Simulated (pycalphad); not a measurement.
## Effect of V content in Zr-V

Computed with pycalphad from the COST 507 light-alloy database (1999), at 1 atm. The database dates from 1999; later assessments differ in places, in temperatures and in the compounds included. Amounts are mole fractions of atoms.

| alloy | liquidus (°C) | first solid | solidus (°C) | phases at 677 °C |
|---|---|---|---|---|
| Zr-23.02V (wt.%) | 1405 | BCC_A2 | 1237 | V2ZR 0.51, HCP_A3 0.49 |
| Zr-32.68V (wt.%) | 1248 | V2ZR | 1237 | V2ZR 0.69, HCP_A3 0.31 |
| Zr-56.29V (wt.%) | 1573 | BCC_A2 | 1280 | V2ZR 0.91, BCC_A2 0.09 |
| Zr-88.12V (wt.%) | 1823 | BCC_A2 | 1280 | BCC_A2 0.80, V2ZR 0.20 |

Database names, with the compositions (at.%) that they take in these runs: V2ZR: V 67 Zr 33. BCC_A2 is bcc; HCP_A3 is hcp.
